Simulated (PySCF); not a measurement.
Gas-phase reaction: 2 AlCl3 + N2H2 + 4 H = 2 AlCl3.NH3

Energies from PySCF (xtb for GFN2), thermal terms from the rigid-rotor harmonic-oscillator model, ideal gas at 1 bar. † marks an energy on the PBE0/def2-TZVP geometry and frequencies; other levels use their own. CCSD(T) freezes the core. Open shells (unrestricted): H (multiplicity 2); the rest are closed-shell singlets. GFN2 has no spin-polarisation term. B3LYP is the form with VWN-RPA correlation. Adducts (AlCl3.NH3) have no counterpoise correction, and HF, PBE, BLYP, B3LYP and PBE0 lack dispersion. CCSD(T) isn't extrapolated to the basis-set limit. The harmonic model lacks anharmonicity and excited electronic states, which grow with temperature; levels with a mode under 35 cm⁻¹ are left out. Soft modes under 120 cm⁻¹ make the harmonic entropy rough for AlCl3.NH3.

ΔH° and ΔS° at 298 K: B3LYP/def2-TZVP† -1425 kJ, -560 J/K; BLYP/def2-TZVP† -1367 kJ, -560 J/K; CCSD(T)/def2-SVP† -1407 kJ, -560 J/K; GFN2-xTB -1482 kJ, -541 J/K.

Question: With the heat capacities included, give log10 K (1 bar) at 600, 800, 1000, 1400, 1600 K from B3LYP/def2-TZVP†, BLYP/def2-TZVP†, CCSD(T)/def2-SVP†, GFN2-xTB.

Answer: 
```tsv
T (K)	B3LYP/def2-TZVP†	BLYP/def2-TZVP†	CCSD(T)/def2-SVP†	GFN2-xTB
600	94.5	89.4	92.9	100.5
800	63.2	59.5	62.1	68.1
1000	44.5	41.5	43.5	48.6
1400	23.0	20.9	22.4	26.4
1600	16.3	14.5	15.7	19.5
```
